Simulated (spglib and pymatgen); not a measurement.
# PmSm: one structure

```cif
data_PmSm
_chemical_formula_sum 'Pm1 Sm1'
_space_group_name_H-M_alt 'P-6m2'
_space_group_IT_number 187
_space_group_name_Hall 'P -6 2'
_cell_length_a 3.71735
_cell_length_b 3.71735
_cell_length_c 5.81846
_cell_angle_alpha 90.000
_cell_angle_beta 90.000
_cell_angle_gamma 120.000
loop_
_atom_site_label
_atom_site_type_symbol
_atom_site_symmetry_multiplicity
_atom_site_Wyckoff_symbol
_atom_site_fract_x
_atom_site_fract_y
_atom_site_fract_z
_atom_site_occupancy
Pm1 Pm 1 f 0.66667 0.33333 0.50000 1
Sm1 Sm 1 c 0.33333 0.66667 0.00000 1
```

Q: List the strongest reflections for Cu Kα radiation (λ = 1.54184 Å).

A: Simulated powder pattern, Cu Kα, λ = 1.54184 Å (kinematic, ideal powder, no thermal factors, no anomalous dispersion; the 30 strongest lines at most, above 1 %, up to 2θ = 90°):

```
2θ (°)  d (Å)  I/Imax (%)         hkl
------  -----  ----------  ----------
27.71   3.219          24  (1 0 -1 0)
30.73   2.909          24      (0002)
31.77   2.817         100  (1 0 -1 1)
41.85   2.158          16  (1 0 -1 2)
49.01   1.859          20  (1 1 -2 0)
55.30   1.661          21  (1 0 -1 3)
57.23   1.610         3.1  (2 0 -2 0)
58.97   1.566          23  (1 1 -2 2)
59.59   1.551          16  (2 0 -2 1)
64.01   1.455         2.9      (0004)
66.37   1.408         3.9  (2 0 -2 2)
71.12   1.326         3.2  (1 0 -1 4)
76.98   1.239         7.8  (2 0 -2 3)
78.63   1.217         2.5  (2 1 -3 0)
80.67   1.191          14  (2 1 -3 1)
84.60   1.146         8.3  (1 1 -2 4)
86.75   1.123         3.9  (2 1 -3 2)
89.57   1.094         5.6  (1 0 -1 5)
```

Coordinates from mp-1186634 of the Materials Project (computed, not measured). By spglib and pymatgen, symprec 0.01 Å.
